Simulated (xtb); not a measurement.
Level of theory: GFN2-xTB (xtb).

```
xtb start.xyz --ohess tight --gfn 2 --chrg 0 --uhf 0 --iterations 400

# start.xyz
11

B     -1.422929    -0.927459    -0.202544
B     -0.178460     0.132245     0.041661
C      1.327491    -0.395074    -0.119651
N     -0.320169     1.474023     0.375334
H     -1.886725    -1.128392    -1.262676
H     -1.877820    -1.579519     0.661921
H      1.504924    -1.293736     0.467415
H      2.068329     0.345349     0.177876
H      1.529707    -0.660687    -1.155895
H     -1.204844     1.937449     0.499014
H      0.460496     2.095801     0.517544
```

Output:

```
[...]
         :::::::::::::::::::::::::::::::::::::::::::::::::::::
         ::                     SUMMARY                     ::
         :::::::::::::::::::::::::::::::::::::::::::::::::::::
         :: total energy             -11.084564958861 Eh    ::
         :: gradient norm              0.000363539790 Eh/a0 ::
         :: HOMO-LUMO gap              3.243826494004 eV    ::
         ::.................................................::
         :: SCC energy               -11.237834409868 Eh    ::
         :: -> isotropic ES            0.042431951915 Eh    ::
         :: -> anisotropic ES          0.007836027972 Eh    ::
         :: -> anisotropic XC          0.001958455680 Eh    ::
         :: -> dispersion             -0.004369344001 Eh    ::
         :: repulsion energy           0.153269451007 Eh    ::
         :: add. restraining           0.000000000000 Eh    ::
         :: total charge              -0.000000000000 e     ::
         :::::::::::::::::::::::::::::::::::::::::::::::::::::

           -------------------------------------------------
          |                Numerical Hessian                |
           -------------------------------------------------
step length          :   0.00500
SCC accuracy         :   0.30000
Hessian scale factor :   1.00000
frozen atoms in %    :   0.00000    0
RMS gradient         :   0.00036
estimated CPU  time      0.00 min
estimated wall time      0.00 min

writing file <hessian>.

 projected vibrational frequencies (cm⁻¹)
eigval :       -0.00    -0.00    -0.00     0.00     0.00     0.00
eigval :       42.17   179.97   208.71   294.72   343.61   540.28
eigval :      613.85   681.71   699.41   759.55   842.07   867.28
eigval :      870.92  1099.47  1195.90  1358.14  1384.55  1502.99
eigval :     1511.97  1550.92  2605.05  2616.20  3008.52  3014.70
eigval :     3030.14  3455.41  3501.15
           -------------------------------------------------
          |                Property Printout                |
           -------------------------------------------------

    * Orbital Energies and Occupations

         #    Occupation            Energy/Eh            Energy/eV
      -------------------------------------------------------------
         1        2.0000           -0.5881073             -16.0032
         2        2.0000           -0.5541281             -15.0786
         3        2.0000           -0.5137560             -13.9800
         4        2.0000           -0.5000083             -13.6059
         5        2.0000           -0.4708386             -12.8122
         6        2.0000           -0.4469826             -12.1630
         7        2.0000           -0.4429935             -12.0545
         8        2.0000           -0.4138091             -11.2603
         9        2.0000           -0.4090795             -11.1316
        10        2.0000           -0.3973194             -10.8116
        11        2.0000           -0.3583928              -9.7524 (HOMO)
        12                         -0.2391844              -6.5085 (LUMO)
        13                         -0.1601811              -4.3587
        14                          0.0702350               1.9112
        15                          0.1678691               4.5680
        16                          0.2102812               5.7220
        17                          0.2302158               6.2645
        18                          0.2394813               6.5166
        19                          0.3330636               9.0631
        20                          0.3642861               9.9127
        21                          0.4006675              10.9027
        22                          0.4608774              12.5411
        23                          0.5462689              14.8647
      -------------------------------------------------------------
                  HL-Gap            0.1192084 Eh            3.2438 eV
             Fermi-level           -0.2987886 Eh           -8.1305 eV

     #   Z          covCN         q      C6AA      α(0)
     1   5 B        2.837     0.169    18.704     7.223
     2   5 B        2.698     0.181    18.725     7.262
     3   6 C        3.670    -0.184    24.391     7.080
     4   7 N        2.561    -0.316    28.155     7.880
     5   1 H        0.937    -0.102     5.627     3.709
     6   1 H        0.937    -0.102     5.632     3.710
     7   1 H        0.925     0.020     2.733     2.585
     8   1 H        0.925     0.018     2.772     2.603
     9   1 H        0.925     0.024     2.672     2.556
    10   1 H        0.860     0.142     1.459     1.892
    11   1 H        0.860     0.151     1.391     1.848

 Mol. C6AA /au·bohr⁶  :        955.707777
 Mol. C8AA /au·bohr⁸  :      21831.817188
 Mol. α(0) /au        :         48.348337

Wiberg/Mayer (AO) data.
largest (>0.10) Wiberg bond orders for each atom

 ---------------------------------------------------------------------------
     #   Z sym  total        # sym  WBO       # sym  WBO       # sym  WBO
 ---------------------------------------------------------------------------
     1   5 B    3.047 --     2 B    1.030     5 H    0.971     6 H    0.971
     2   5 B    3.448 --     4 N    1.391     1 B    1.030     3 C    0.973
     3   6 C    3.969 --     8 H    0.983     7 H    0.979     9 H    0.974
                             2 B    0.973
     4   7 N    3.362 --     2 B    1.391    10 H    0.966    11 H    0.957
     5   1 H    0.990 --     1 B    0.971
     6   1 H    0.990 --     1 B    0.971
     7   1 H    1.000 --     3 C    0.979
     8   1 H    1.000 --     3 C    0.983
     9   1 H    0.999 --     3 C    0.974
    10   1 H    0.980 --     4 N    0.966
    11   1 H    0.977 --     4 N    0.957
 ---------------------------------------------------------------------------

Topologies differ in total number of bonds
Writing topology from bond orders to xtbtopo.mol

molecular dipole:
                 x           y           z       tot (Debye)
 q only:       -0.056       0.580       0.135
   full:        0.068       0.685       0.154       1.792
molecular quadrupole (traceless):
                xx          xy          yy          xz          yz          zz
 q only:       -1.418      -1.559       1.850      -0.389       0.639      -0.432
  q+dip:       -1.071      -0.690       2.727      -0.233       1.196      -1.656
   full:       -1.100      -2.292       2.832      -0.597       1.231      -1.733

           -------------------------------------------------
          |                Geometry Summary                 |
           -------------------------------------------------
Molecule has no symmetry elements
It seems to be the C1 point group

      molecular mass/u    :       54.6950805
   center of mass at/Å    :       -0.0960635       0.1283120       0.0362964
  moments of inertia/u·Å² :        0.6009179E+02   0.6736554E+02   0.1204596E+03
rotational constants/cm⁻¹ :        0.2805314E+00   0.2502412E+00   0.1399443E+00

 * 10 selected distances

     #   Z          #   Z                                           value/Å
     1   5 B        2   5 B                                       1.6526682 (max)
     2   5 B        3   6 C                                       1.6037381
     2   5 B        4   7 N                                       1.3898876
     1   5 B        5   1 H                                       1.1744620
     1   5 B        6   1 H                                       1.1744820
     3   6 C        7   1 H                                       1.0879902
     3   6 C        8   1 H                                       1.0888479
     3   6 C        9   1 H                                       1.0886889
     4   7 N       10   1 H                                       1.0063352 (min)
     4   7 N       11   1 H                                       1.0081020

 * 6 distinct bonds (by element types)

   Z      Z             #   av. dist./Å        max./Å        min./Å
   1 H    5 B           2     1.1744720     1.1744820     1.1744620
   5 B    5 B           1     1.6526682     1.6526682     1.6526682
   1 H    6 C           3     1.0885090     1.0888479     1.0879902
   5 B    6 C           1     1.6037381     1.6037381     1.6037381
   1 H    7 N           2     1.0072186     1.0081020     1.0063352
   5 B    7 N           1     1.3898876     1.3898876     1.3898876

           -------------------------------------------------
          |               Frequency Printout                |
           -------------------------------------------------
 projected vibrational frequencies (cm⁻¹)
eigval :       -0.00    -0.00    -0.00     0.00     0.00     0.00
eigval :       42.17   179.97   208.71   294.72   343.61   540.28
eigval :      613.85   681.71   699.41   759.55   842.07   867.28
eigval :      870.92  1099.47  1195.90  1358.14  1384.55  1502.99
eigval :     1511.97  1550.92  2605.05  2616.20  3008.52  3014.70
eigval :     3030.14  3455.41  3501.15
 reduced masses (amu)
   1:  8.41   2: 11.15   3: 10.59   4: 10.57   5:  8.65   6:  9.12   7:  1.40   8:  7.89
   9:  1.42  10:  5.96  11:  7.90  12:  1.39  13:  3.89  14:  9.60  15:  3.85  16:  4.45
  17:  5.47  18:  4.38  19:  5.02  20:  8.68  21:  2.56  22:  9.75  23:  3.07  24:  1.62
  25:  1.68  26:  3.32  27:  1.48  28:  2.08  29:  1.86  30:  1.87  31:  1.42  32:  1.59
  33:  2.03
 IR intensities (km·mol⁻¹)
   1:  1.08   2:  0.62   3:  0.19   4:  0.09   5:  0.34   6:  0.98   7:  1.92   8:  2.27
   9:  0.14  10:  0.31  11:  1.50  12:  0.04  13:198.35  14:  5.14  15:  0.06  16:137.15
  17: 11.16  18: 22.24  19: 48.05  20: 52.25  21: 26.29  22:111.13  23: 11.84  24:  1.03
  25:  1.12  26: 58.25  27:107.50  28:167.68  29: 70.20  30: 52.10  31: 24.22  32:  2.59
  33:  1.95
 Raman intensities (Ä⁴*amu⁻¹)
   1:  0.00   2:  0.00   3:  0.00   4:  0.00   5:  0.00   6:  0.00   7:  0.00   8:  0.00
   9:  0.00  10:  0.00  11:  0.00  12:  0.00  13:  0.00  14:  0.00  15:  0.00  16:  0.00
  17:  0.00  18:  0.00  19:  0.00  20:  0.00  21:  0.00  22:  0.00  23:  0.00  24:  0.00
  25:  0.00  26:  0.00  27:  0.00  28:  0.00  29:  0.00  30:  0.00  31:  0.00  32:  0.00
  33:  0.00
 output can be read by thermo (or use thermo option).
 writing <g98.out> molden fake output.
 recommended (thermochemical) frequency scaling factor: 1.0
           -------------------------------------------------
          |             Thermodynamic Functions             |
           -------------------------------------------------

c1  symmetry found (for desy threshold:  0.10E+00) used in thermo

          ...................................................
          :                      SETUP                      :
          :.................................................:
          :  # frequencies                          27      :
          :  # imaginary freq.                       0      :
          :  linear?                             false      :
          :  only rotor calc.                    false      :
          :  symmetry                               c1      :
          :  rotational number                       1      :
          :  scaling factor                  1.0000000      :
          :  rotor cutoff                   50.0000000 cm⁻¹ :
          :  imag. cutoff                  -20.0000000 cm⁻¹ :
          :.................................................:

    mode    ω/cm⁻¹     T·S(HO)/kcal·mol⁻¹    T·S(FR)/kcal·mol⁻¹   T·S(vib)
   ------------------------------------------------------------------------
       1     42.17    -1.53678 ( 33.60%)    -1.10557 ( 66.40%)    -1.25046
       2    179.97    -0.69430 ( 99.41%)    -0.67679 (  0.59%)    -0.69420
       3    208.71    -0.61267 ( 99.67%)    -0.63295 (  0.33%)    -0.61274
       4    294.72    -0.43133 ( 99.92%)    -0.53081 (  0.08%)    -0.43141
   ------------------------------------------------------------------------

   temp. (K)  partition function   enthalpy   heat capacity  entropy
                                   cal/mol     cal/K/mol   cal/K/mol   J/K/mol
 298.15  VIB   32.0                 2334.301     15.465     13.759
         ROT  0.533E+05              888.752      2.981     24.611
         INT  0.171E+07             3223.054     18.446     38.370
         TR   0.391E+27             1481.254      4.968     37.902
         TOT                        4704.3075    23.4141    76.2724   319.1235

       T/K    H(0)-H(T)+PV         H(T)/Eh          T*S/Eh         G(T)/Eh
   ------------------------------------------------------------------------
    298.15    0.749679E-02    0.935645E-01    0.362395E-01    0.573250E-01
   ------------------------------------------------------------------------

         :::::::::::::::::::::::::::::::::::::::::::::::::::::
         ::                  THERMODYNAMIC                  ::
         :::::::::::::::::::::::::::::::::::::::::::::::::::::
         :: total free energy         -11.027239924989 Eh   ::
         ::.................................................::
         :: total energy              -11.084564958861 Eh   ::
         :: zero point energy           0.086067698813 Eh   ::
         :: G(RRHO) w/o ZPVE           -0.028742664940 Eh   ::
         :: G(RRHO) contrib.            0.057325033872 Eh   ::
         :::::::::::::::::::::::::::::::::::::::::::::::::::::

optimized geometry written to: xtbopt.xyz

           -------------------------------------------------
          | TOTAL ENERGY              -11.084564958861 Eh   |
          | TOTAL ENTHALPY            -10.991000468846 Eh   |
          | TOTAL FREE ENERGY         -11.027239924989 Eh   |
          | GRADIENT NORM               0.000363540376 Eh/α |
          | HOMO-LUMO GAP               3.243826221812 eV   |
           -------------------------------------------------

------------------------------------------------------------------------
```

Cost: roughly 0.28 core-seconds.
